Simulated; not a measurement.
Troubleshooting the program: a failed run on HfO2 (Pca2_1, 12 atoms in the cell). The aim is a self-consistent single point with DFT, PBE, plane waves, PAW files.

Input:

Input for the program:
```yaml
crystal:
  lattice:
    - [5.357872, 0.000000, 0.000000]
    - [0.000000, 5.162299, 0.000000]
    - [0.000000, 0.000000, 5.171467]
  atoms:
    - { symbol: Hf, position: [0.030000, 0.267000, 0.250000] }
    - { symbol: Hf, position: [0.970000, 0.733000, 0.750000] }
    - { symbol: Hf, position: [0.530000, 0.733000, 0.250000] }
    - { symbol: Hf, position: [0.470000, 0.267000, 0.750000] }
    - { symbol: O, position: [0.361000, 0.068000, 0.106000] }
    - { symbol: O, position: [0.639000, 0.932000, 0.606000] }
    - { symbol: O, position: [0.861000, 0.932000, 0.106000] }
    - { symbol: O, position: [0.139000, 0.068000, 0.606000] }
    - { symbol: O, position: [0.229000, 0.537000, 0.000000] }
    - { symbol: O, position: [0.771000, 0.463000, 0.500000] }
    - { symbol: O, position: [0.729000, 0.463000, 0.000000] }
    - { symbol: O, position: [0.271000, 0.537000, 0.500000] }
kpoints:
  mp_grid: { grid: [3, 3, 3] }
hamiltonian:
  xc: pbe
  pseudopotentials: { paw: { folder: ./paw }, kind: paw }
scf:
  occupations: { method: fermi_dirac, width: 0.1 }
  max_iter: 3
output:
  forces: true
  eigenvalues: true
  stress: true
```

The program printed (abridged):

```
SCF iter   1: F=—  HF=-67451.718776 eV  |F-HF|=—  |Δ(HF+E_count)|=         —  Δρ=8.64e-2  dr2=7.95e0  ethr=3.10e-3  ⟨swp⟩=8.1  Hψ=7179  notcnv=0
all-band conjugate gradients solve this SCF's bands
preconditioner: auto → Resta (q_TF=auto, 2.756 Å⁻¹)
SCF iter   2: F=—  HF=-67450.044214 eV  |F-HF|=—  |Δ(HF+E_count)|=    1.67e0  Δρ=4.02e-2  dr2=1.94e0  ethr=3.10e-3  ⟨swp⟩=7.0  Hψ=6615  notcnv=0
SCF iter   3: F=—  HF=-67449.627497 eV  |F-HF|=—  |Δ(HF+E_count)|=   4.17e-1  Δρ=2.14e-2  dr2=5.40e-1  ethr=1.27e-3  ⟨swp⟩=7.4  Hψ=6207  notcnv=0
Error: did not converge after 3 iterations: dr2 = 5.40e-1 (threshold 1.00e-7), under the density mixer `msr1`, which `scf.mixing.algorithm: auto` chose by the deck's other keys (type `scf.mixing.algorithm: msr1` to keep it); raise `scf.max_iter`, which need not help a stalled SCF, or adjust the mixing (`scf.mixing`) or, under a smearing, its width (`scf.occupations.width`, in either direction: another width is another result); this SCF holds its density and magnetisation to the symmetry operations that it keeps, and cannot end on a state that breaks one of them: if the state sought breaks one, re-run with `crystal.symmetry.detect: false`, without `crystal.symmetry.time_reversal: [...]
```

Find the mistake and give the fix.

The fault is an iteration limit that is too low. The loop is cut before its threshold is met, so whatever is printed at the end is not self-consistent. To fix it, raise the limit, or leave it to the default. The run ended unconverged after 3 iterations.

The sound input it was made from differs as follows (other fixes are possible):
```diff
-  max_iter: 3
```

With that input, the run converged in 11 iterations: free energy E − TS (on the zero of these files) -67449.5715 eV; top of the valence band (on the code's own zero) 12.62 eV; gap on the k-point mesh 4.22 eV; pressure -9.67 GPa; largest force (vector length) 0.414 eV/Å (DFT, PBE, plane waves, PAW files).

On the sound input: the starting cell was generated: these elements placed on a structure prototype, without a prior relaxation; it need not be a known phase or ordering of this composition. Its lattice was rescaled by a random factor within 2.5 % of one. Spin-orbit coupling is off. With a pressure of about -10 GPa the cell is away from its equilibrium volume at this level. The program's pressure includes its estimate of the finite-basis (Pulay) stress.
